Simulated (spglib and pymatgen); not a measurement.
# MgTeO4 in P2/c

Space group P2/c (No. 13); a = 4.6921 Å, b = 5.5857 Å, c = 5.0304 Å, α = 90.00°, β = 93.12°, γ = 90.00°

```json
[
 {"atom": "Mg", "site": "2e", "symmetry": "2", "x": "0.0000", "y": "0.1531", "z": "0.7500"},
 {"atom": "Te", "site": "2f", "symmetry": "2", "x": "0.5000", "y": "0.3335", "z": "0.2500"},
 {"atom": "O", "site": "4g", "symmetry": "1", "x": "0.2402", "y": "0.1224", "z": "0.0948"},
 {"atom": "O", "site": "4g", "symmetry": "1", "x": "0.2820", "y": "0.6045", "z": "0.0662"}
]
```

Question: Expand the sites to the full conventional cell.

Answer: 12 atoms, in fractional coordinates:

```csv
atom,x,y,z
Mg,0.0000,0.1531,0.7500
Mg,0.0000,0.8469,0.2500
Te,0.5000,0.3335,0.2500
Te,0.5000,0.6665,0.7500
O,0.2402,0.1224,0.0948
O,0.2402,0.8776,0.5948
O,0.7598,0.1224,0.4052
O,0.7598,0.8776,0.9052
O,0.2820,0.3955,0.5662
O,0.2820,0.6045,0.0662
O,0.7180,0.3955,0.9338
O,0.7180,0.6045,0.4338
```

Structure: Materials Project mp-1210588, relaxed with DFT. (spglib and pymatgen; tolerance 0.01 Å.)
